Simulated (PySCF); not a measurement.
Gas-phase reaction: H₂O + C₃H₄ (allene) + 5 O → 3 HCOOH

Energies from PySCF, thermal terms from the rigid-rotor harmonic-oscillator model, ideal gas at 1 bar. The comparison is the NASA 1993 polynomial table, which mixes measured and estimated data. † marks an energy on the PBE0/def2-TZVP geometry and frequencies; other levels use their own. MP2 and CCSD(T) freeze the core. Open shells (unrestricted): O (multiplicity 3); the rest are closed-shell singlets. Spin-orbit splitting is ignored; it lowers the true energy and changes the entropy of O. MP2 isn't extrapolated to the basis-set limit. CCSD(T) isn't extrapolated to the basis-set limit.

Levels: a) r2SCAN/def2-TZVP†; b) PBE/def2-SVP; c) CCSD(T)/def2-SVP†; d) HF/def2-TZVP†; e) MP2/def2-TZVPP†.

**Question.** Order the levels by the distance of their ΔH°(298 K) from the table for this reaction, closest first.

**Answer.** a (-25 kJ), e (-86 kJ), c (+145 kJ), b (-261 kJ), d (+1057 kJ)

The table gives -2331 kJ. The order holds for this reaction alone, and for the 1993 entries, some of which have been revised since.
